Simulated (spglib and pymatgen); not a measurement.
Space group Pnma (No. 62); a = 6.0491 Å, b = 3.5501 Å, c = 6.8817 Å, α = β = γ = 90.00°

```tsv
atom	site	symmetry	x	y	z
Ti	4c	.m.	0.0257	0.2500	0.8250
Ni	4c	.m.	0.1467	0.2500	0.4365
P	4c	.m.	0.2700	0.2500	0.1228
```

In the conventional cell, repeated periodically, the P atom at (0.2700, 0.2500, 0.1228) of the first cell is removed; no atom relaxes.

Q: What space group results, and how do the sites split?

A: Monoclinic, point group m (order 2, from 8), Pearson symbol mP11. Geometry alone; nothing is said of energy. Sites in one of the equivalent settings:

Space group Pm (No. 6); a = 6.0491 Å, b = 3.5501 Å, c = 6.8817 Å, α = 90.00°, β = 90.00°, γ = 90.00°

| atom | site | symmetry | x | y | z |
|---|---|---|---|---|---|
| Ti | 1a | m | 0.0257 | 0.0000 | 0.8250 |
| Ti | 1b | m | 0.9743 | 0.5000 | 0.1750 |
| Ti | 1b | m | 0.4743 | 0.5000 | 0.3250 |
| Ti | 1a | m | 0.5256 | 0.0000 | 0.6750 |
| Ni | 1a | m | 0.1467 | 0.0000 | 0.4365 |
| Ni | 1b | m | 0.8533 | 0.5000 | 0.5635 |
| Ni | 1b | m | 0.3533 | 0.5000 | 0.9365 |
| Ni | 1a | m | 0.6467 | 0.0000 | 0.0635 |
| P | 1a | m | 0.7700 | 0.0000 | 0.3772 |
| P | 1b | m | 0.2300 | 0.5000 | 0.6228 |
| P | 1b | m | 0.7300 | 0.5000 | 0.8772 |

Structure: Materials Project mp-1102188, relaxed with DFT. (spglib and pymatgen; tolerance 0.01 Å.)
